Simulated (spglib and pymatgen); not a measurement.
# Ba2Ge structure problem

```yaml
crystal:
  lattice:
    - [8.55393, 0.00000, 0.00000]
    - [0.00000, 5.45568, 0.00000]
    - [0.00000, 0.00000, 10.18303]
  atoms:
    - { symbol: Ba, position: [0.85390, 0.75000, 0.41654] }
    - { symbol: Ba, position: [0.14610, 0.25000, 0.58346] }
    - { symbol: Ba, position: [0.64610, 0.25000, 0.91654] }
    - { symbol: Ba, position: [0.35390, 0.75000, 0.08346] }
    - { symbol: Ba, position: [0.51999, 0.25000, 0.32885] }
    - { symbol: Ba, position: [0.48001, 0.75000, 0.67115] }
    - { symbol: Ba, position: [0.98001, 0.75000, 0.82885] }
    - { symbol: Ba, position: [0.01999, 0.25000, 0.17115] }
    - { symbol: Ge, position: [0.24925, 0.25000, 0.90019] }
    - { symbol: Ge, position: [0.75075, 0.75000, 0.09981] }
    - { symbol: Ge, position: [0.25075, 0.75000, 0.40019] }
    - { symbol: Ge, position: [0.74925, 0.25000, 0.59981] }
```

Give it as an XYZ file.


```xyz
12
Lattice="8.5539 0.0000 0.0000 0.0000 5.4557 0.0000 0.0000 0.0000 10.1830" Properties=species:S:1:pos:R:3 pbc="T T T"
Ba     7.3042     4.0918     4.2416
Ba     1.2497     1.3639     5.9414
Ba     5.5267     1.3639     9.3332
Ba     3.0272     4.0918     0.8499
Ba     4.4480     1.3639     3.3487
Ba     4.1060     4.0918     6.8343
Ba     8.3829     4.0918     8.4402
Ba     0.1710     1.3639     1.7428
Ge     2.1321     1.3639     9.1667
Ge     6.4219     4.0918     1.0164
Ge     2.1449     4.0918     4.0751
Ge     6.4090     1.3639     6.1079
```

Coordinates from mp-13922 of the Materials Project (computed, not measured). Worked out with spglib and pymatgen to 0.01 Å.
